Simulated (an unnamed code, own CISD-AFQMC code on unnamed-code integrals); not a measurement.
C2H2, SMILES `C#C` (charge 0, multiplicity 1).

Cartesian coordinates (Å):
```xyz
4

C     -0.5490     0.2481     0.2324
C      0.5490     0.1466    -0.2324
H     -1.5241     0.3383     0.6452
H      1.5241     0.0565    -0.6452
```
Charge 0, spin multiplicity 1.

Frozen-core energies in cc-pVDZ from the unnamed code at a geometry from B3LYP-D3(BJ)/def2-TZVP; the HF reference has <S^2> = 0.00 and the T1 diagnostic is 0.012.

```csv
level,energy (Ha),difference from CCSDTQ (mHa)
HF,-76.82598,283.80
MP2,-77.08037,29.41
CCSD,-77.09758,12.21
CCSD(T),-77.10850,1.29
CCSDT,-77.10890,0.89
CCSDT(Q),-77.10989,-0.10
"phaseless AFQMC, CISD trial (own CISD-AFQMC code on the unnamed code integrals; ±0.37 mHa)",-77.10929,0.50
CCSDTQ,-77.10979,0.00
```
